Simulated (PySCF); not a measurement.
p-xylylene (C₈H₈), SMILES C=c1ccc(=C)cc1. Geometry optimised at PBE0-D3(BJ)/def2-SVP.

Computed equilibrium geometry at PBE0-D3(BJ)/def2-SVP (PySCF confirms it by a frequency run) as Cartesian coordinates in Å, and its point group:
point group D2h.
```xyz
16

C      0.0000     0.0000    -2.7985
C      0.0000     0.0000    -1.4450
C      0.0000    -1.2375    -0.6744
C      0.0000    -1.2375     0.6744
C      0.0000     0.0000     1.4450
C      0.0000     0.0000     2.7985
C      0.0000     1.2375     0.6744
C      0.0000     1.2375    -0.6744
H      0.0000    -0.9345    -3.3649
H      0.0000     0.9345    -3.3649
H      0.0000    -2.1817    -1.2257
H      0.0000    -2.1817     1.2257
H      0.0000     0.9345     3.3649
H      0.0000    -0.9345     3.3649
H      0.0000     2.1817     1.2257
H      0.0000     2.1817    -1.2257
```
